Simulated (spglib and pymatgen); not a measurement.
Space group Pmmm (No. 47); a = 2.8164 Å, b = 3.3539 Å, c = 5.4042 Å, α = 90.00°, β = 90.00°, γ = 90.00°

```tsv
atom	site	symmetry	x	y	z
Cu	1h	mmm	0.5000	0.5000	0.5000
Ag	1a	mmm	0.0000	0.0000	0.0000
O	2r	mm2	0.0000	0.5000	0.2708
```

Task: How many optical modes are there at Γ, of which symmetry, and which show in IR and Raman spectra?

Result: Point group mmm, 4 atoms in the primitive cell, 12 modes. Γ = Ag + B2g + B3g + 3B1u + 3B2u + 3B3u. Acoustic: B1u + B2u + B3u. IR active: 2B1u + 2B2u + 2B3u. Raman active: Ag + B2g + B3g. Silent: none. (Labels as in phonopy's character tables, standard setting.)

Coordinates from mp-996975 of the Materials Project (computed, not measured). Analysis: spglib and pymatgen, 0.01 Å.
